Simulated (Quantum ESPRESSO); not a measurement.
Field gradients of Ba2CdMoO6 from a PBE PAW density (pw.x of a modified build of Quantum ESPRESSO, JTH datasets) with the all-electron reconstruction of Petrilli and co-workers, 22.5 Ha, k-mesh 5×5×5 through Γ:

```
CELL_PARAMETERS angstrom
      0.00000     4.23742     4.23742
      4.23742     0.00000     4.23742
      4.23742     4.23742     0.00000
ATOMIC_POSITIONS crystal
  Ba 0.25000 0.25000 0.25000
  Ba 0.75000 0.75000 0.75000
  Cd 0.50000 0.50000 0.50000
  Mo 0.00000 0.00000 0.00000
  O  0.76995 0.23005 0.23005
  O  0.23005 0.76995 0.76995
  O  0.23005 0.76995 0.23005
  O  0.76995 0.23005 0.76995
  O  0.23005 0.23005 0.76995
  O  0.76995 0.76995 0.23005
```
Geometry: a computed entry of the Materials Project; it was not checked against measured cells. It is Ba2CdMoO6 in Fm-3m; whether this form has been observed was not checked. Stability against distortions was not tested. Forces on the atoms reach 0.47 eV/Å at this level. The run has no spin polarisation.

Vzz is the sum of three terms, each taken along its main axis: the smooth valence density, the ions (nucleus and frozen core) with the augmentation charges of all other spheres, and the all-electron minus smooth density in the atom's own sphere. The split hangs on the datasets.  Cores are frozen. Against all-electron runs on small test molecules, this scheme's |Vzz| missed by −2 to +6 % on O.

```tsv
site	smooth valence density	ions and other spheres	own sphere	Vzz (a.u.)
O (atoms 5, 6, 7, 8, 9, 10)	-0.329	0.408	?	?
```

Some entries are withheld; supply them.


- O (atoms 5, 6, 7, 8, 9, 10), own sphere: 0.207
- O (atoms 5, 6, 7, 8, 9, 10), Vzz (a.u.): 0.287
